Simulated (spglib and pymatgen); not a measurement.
# Y(VSn)6: one structure

Y(VSn)$_{6}$: hexagonal, a = 5.4788 Å, b = 5.4788 Å, c = 9.2287 Å, α = 90.00°, β = 90.00°, γ = 120.00°.

Q: Compute d for (101) and (0 -2 3) and their interplanar angle.

A: d(101) = 4.220 Å, d(0 -2 3) = 1.879 Å, angle between normals 94.2°; both lie in the zone [2 -3 -2].

Q: Give the spacings of the planes (3 2 -2) and (221) and the angle between them.

A: d(3 2 -2) = 1.059 Å, d(221) = 1.355 Å, angle between normals 22.7°; both lie in the zone [6 -7 2].

Q: Compute d for (-1 3 -2) and (102) and their interplanar angle.

A: d(-1 3 -2) = 1.672 Å, d(102) = 3.308 Å, angle between normals 97.9°; both lie in the zone [2 0 -1].

Coordinates from mp-1104337 of the Materials Project (computed, not measured). (spglib and pymatgen; tolerance 0.01 Å.)
